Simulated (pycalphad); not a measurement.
CALPHAD calculation (pycalphad, COST 507 light-alloy database (1999)), 1 atm. These are 1990s assessments: newer ones move some temperatures and phases. Amounts are mole fractions of atoms.

Give the equilibrium state of Al-92.35Ta (wt.%) at 2050 K.


```
T = 2050.00 K, P = 101325 Pa, N = 1 mol of atoms
G = -154861 J/mol, H = 32383 J/mol, S = 91.34 J/(mol K)  (SER reference)
chemical potentials (J/mol): Al -158760, Ta -152695
phase             fraction      x(Al)      x(Ta)
SIGMA               0.7409     0.3189     0.6811
LIQUID              0.2591     0.4659     0.5341
```

Database names, with the compositions (at.%) that they take in these runs: SIGMA: Ta 64-72 Al 28-36.
